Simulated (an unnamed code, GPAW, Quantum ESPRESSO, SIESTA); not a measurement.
**MgC2 (P1, 6 atoms in the cell) computed with different codes at matched settings**

Self-consistent single point.

```
MgC2
1.0
    3.95078     0.00000     0.00000
    0.00000     3.95078     0.00000
    0.00000     0.00000     4.98709
Mg C
2 4
Cartesian
  1.99993   1.97680   0.02321
  0.12239   0.00432   2.51829
  3.45308   3.45181  -0.05511
  0.41341   0.46793   0.02211
  2.38244   1.58712   2.46925
  1.50570   2.38898   2.50287
```

Shared settings, as the unnamed code writes them: kpoints.mp_grid.grid = 4 4 3; scf.occupations.method = fermi_dirac; scf.occupations.width = 0.02 eV. Potentials and cutoffs stand in the table.

```
code                                                                                                                                      model  pressure (GPa)  largest force (eV/Å)  gap on the mesh (eV)       cutoff
----------------  -----------------------------------------------------------------------------------------------------------------------------  --------------  --------------------  --------------------  -----------
unnamed                                                                                                         PBEsol, PAW files made with PBE           -0.85                 6.892                 2.349      default
GPAW                                                                                      PBEsol, GPAW PAW datasets PBEsol (made by gpaw-setup)               –                 7.027                 2.346       900 eV
SIESTA            GGA PBEsol, numerical atomic orbitals DZP, PseudoDojo PBEsol standard norm-conserving potentials (rewritten from UPF to PSML)            5.28                10.753                 2.471  grid 400 Ry
Quantum ESPRESSO                                                                           PBEsol, GBRV 1.5 ultrasoft (PBESOL) pseudopotentials           -0.31                 7.432                 2.345        40 Ry
```

Size of the force on each atom (eV/Å): Sizes of forces hide their directions.

| code | Mg1 | Mg2 | C3 | C4 | C5 | C6 |
|---|---|---|---|---|---|---|
| unnamed code | 0.789 | 1.184 | 5.495 | 4.665 | 6.892 | 5.793 |
| GPAW | 0.797 | 1.197 | 5.464 | 4.627 | 7.027 | 5.914 |
| SIESTA | 0.836 | 1.249 | 3.898 | 3.027 | 10.753 | 9.587 |
| Quantum ESPRESSO | 0.785 | 1.174 | 5.353 | 4.529 | 7.432 | 6.344 |

A dash marks a value that a program does not give, or that is left out as unsure.

Gaps are read on the mesh. Another mesh or the band path gives a smaller gap, so these values are not converged in the mesh.

The spread over the programs that give each value: pressure within 6.13 GPa; largest force within 3.861 eV/Å; gap on the mesh within 0.126 eV.

SIESTA uses small atom-centred bases, whose incompleteness enters pressures, forces and empty levels differently from a plane-wave cutoff. The unnamed code's pressure is given at a fixed set of plane waves, as the other plane-wave codes print theirs; with its correction for the finite basis it is -0.69 GPa. The pressure of GPAW is left out: its cutoff lies under the one at which its stress was checked. In the pressure, SIESTA (by 5.86) lies more than 1 GPa from the median of the plane-wave programs. In the gap, SIESTA (by 0.125) lies more than 0.12 eV from the median of the plane-wave programs.

On the base mesh (6 6 5) the same programs gave: the unnamed code pressure -0.86 GPa, gap on the mesh 2.319 eV; Quantum ESPRESSO pressure -0.32 GPa, gap on the mesh 2.307 eV; GPAW gap on the mesh 2.314 eV; SIESTA pressure 5.28 GPa, gap on the mesh 2.425 eV.

The starting cell comes from a database of computed structures (which also holds hypothetical and non-ambient phases and stackings), without a prior relaxation at this level. Its atoms were displaced at random from the sites of space group no. 136.

Left out of this page: CP2K (unsound by tests on forces, stress, charge or solver warnings).

Keys are those of the unnamed code.
